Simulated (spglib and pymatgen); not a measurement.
## SrHg in Pm-3m

```cif
data_HgSr
_chemical_formula_sum 'Sr1 Hg1'
_space_group_name_H-M_alt 'Pm-3m'
_space_group_IT_number 221
_space_group_name_Hall '-P 4 2 3'
_cell_length_a 3.96300
_cell_length_b 3.96300
_cell_length_c 3.96300
_cell_angle_alpha 90.000
_cell_angle_beta 90.000
_cell_angle_gamma 90.000
loop_
_atom_site_label
_atom_site_type_symbol
_atom_site_symmetry_multiplicity
_atom_site_Wyckoff_symbol
_atom_site_fract_x
_atom_site_fract_y
_atom_site_fract_z
_atom_site_occupancy
Sr1 Sr 1 b 0.50000 0.50000 0.50000 1
Hg1 Hg 1 a 0.00000 0.00000 0.00000 1
```

Question: Describe the stacking of atomic layers parallel to (001) and the surface mesh of an ideal cut.

Answer: Surface mesh 3.963 Å × 3.963 Å, angle 90.0°, area 15.71 Å². The stacking repeats (up to a lateral shift) every 3.963 Å. Layers (atoms within 0.1 Å grouped), per mesh:

```csv
layer,height (Å),atoms,gap to next (Å)
1,0.00,Sr,1.98
2,1.98,Hg,1.98
```

Structure: Materials Project mp-542, relaxed with DFT. By spglib and pymatgen, symprec 0.01 Å.
